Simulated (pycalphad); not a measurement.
All values are pycalphad results on the COST 507 light-alloy database (1999) (1 atm), not direct measurements. No gas phase is included, though pure Mg would boil below 1650 K. The data set is of 1999 and partly superseded. Not assessed as a whole: an extrapolation from subsystems, which can miss ternary compounds. Diffusion is slow at the low end, where real alloys seldom reach equilibrium.

Al-1.59Mg-0.26Cr-0.23Cu (at.%): equilibrium cooling sequence

| T (K) | phases above | phases below |
|---|---|---|
| 974.7 | liquid | AL13CR2 + liquid |
| 926.0 | AL13CR2 + liquid | AL13CR2 + fcc + liquid |
| 895.8 | AL13CR2 + fcc + liquid | AL13CR2 + fcc |
| 615.8 | AL13CR2 + fcc | AL13CR2 + fcc + SPHASE |
| 479.3 | AL13CR2 + fcc + SPHASE | AL13CR2 + fcc + SPHASE + TAU |
| 432.2 | AL13CR2 + fcc + SPHASE + TAU | AL13CR2 + fcc + TAU |

Changes were sought between steps of 25 K, so a narrower field can be missed.

Database names, with the compositions (at.%) that they take in these runs: AL13CR2: Al 87 Cr 13; SPHASE: Al 50 Mg 25 Cu 25; TAU: Al 50-52 Mg 39 Cu 8-11.
